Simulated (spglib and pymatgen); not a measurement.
This cell was written in a non-standard basis with a shifted origin.

```xyz
12
Lattice="0.0000 0.0000 6.5253 5.7116 0.0000 -6.5253 0.0000 3.5270 6.5253" Properties=species:S:1:pos:R:3 pbc="T T T"
Co     0.1532     2.1600     9.6145
Co     1.7423     0.3964     2.2033
Co     3.0090     2.1600     5.4659
Co     4.5980     0.3964    -0.1734
Fe     0.7750     2.1600     6.9652
Fe     3.9762     0.3964    -2.8227
Fe     1.1204     0.3964     4.8526
Fe     3.6308     2.1600     1.5899
P      5.2718     0.3964    -4.6537
P      2.4160     0.3964     0.1583
P      2.3352     2.1600     3.4209
P      5.1910     2.1600    -1.3911
```

**Question.** Determine the space group and list the independent atoms.

**Answer.** Orthorhombic, point group mmm, Pearson symbol oP12; the primitive cell holds 12 atoms. Sites, in one of the equivalent choices of origin:

Space group Pnma (No. 62); a = 5.712 Å, b = 3.527 Å, c = 6.525 Å, α = β = γ = 90.00°

```tsv
atom	site	symmetry	x	y	z
Fe	4c	.m.	0.0302	0.2500	0.8381
Co	4c	.m.	0.1391	0.2500	0.4321
P	4c	.m.	0.2571	0.2500	0.1187
```

The structure is the DFT-relaxed one (GGA, GGA+U or r2SCAN) of Materials Project entry mp-1095664. Worked out with spglib and pymatgen to 0.01 Å.
